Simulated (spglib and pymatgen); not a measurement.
# CsLuS2 in R-3m

Space group R-3m, hexagonal axes (No. 166); a = b = 3.988 Å, c = 24.135 Å, α = β = 90.00°, γ = 120.00°

```json
[
 {"atom": "Cs", "site": "3a", "symmetry": "-3m", "x": "0.0000", "y": "0.0000", "z": "0.0000"},
 {"atom": "Lu", "site": "3b", "symmetry": "-3m", "x": "0.0000", "y": "0.0000", "z": "0.5000"},
 {"atom": "S", "site": "6c", "symmetry": "3m", "x": "0.0000", "y": "0.0000", "z": "0.2259"}
]
```

Question: Do the factor-group analysis of the Γ-point phonons.

Answer: Point group -3m, 4 atoms in the primitive cell, 12 modes. Γ = A1g + Eg + 3A2u + 3Eu. Acoustic: A2u + Eu. IR active: 2A2u + 2Eu. Raman active: A1g + Eg. Silent: none. (Labels as in phonopy's character tables, standard setting.)

The structure is the DFT-relaxed one (GGA, GGA+U or r2SCAN) of Materials Project entry mp-561619. (spglib and pymatgen; tolerance 0.01 Å.)
